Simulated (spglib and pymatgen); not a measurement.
**NaSrBO3 in P2₁/c**

Space group P2₁/c (No. 14); a = 5.3933 Å, b = 9.3374 Å, c = 6.1279 Å, α = γ = 90.00°, β = 100.26°

```csv
atom,site,symmetry,x,y,z
Na,4e,1,0.2565,0.2412,0.0352
Sr,4e,1,0.2467,0.5871,0.2151
B,4e,1,0.2461,0.9203,0.2371
O,4e,1,0.2762,0.0606,0.3130
O,4e,1,0.0371,0.8448,0.2802
O,4e,1,0.5767,0.3550,0.3691
```

Q: Decompose the zone-centre vibrations into irreducible representations and say which are IR or Raman active.

A: Point group 2/m, 24 atoms in the primitive cell, 72 modes. Γ = 18Ag + 18Bg + 18Au + 18Bu. Acoustic: Au + 2Bu. IR active: 17Au + 16Bu. Raman active: 18Ag + 18Bg. Silent: none. (Labels as in phonopy's character tables, standard setting.)

The structure is the DFT-relaxed one (GGA, GGA+U or r2SCAN) of Materials Project entry mp-556695. Worked out with spglib and pymatgen to 0.01 Å.
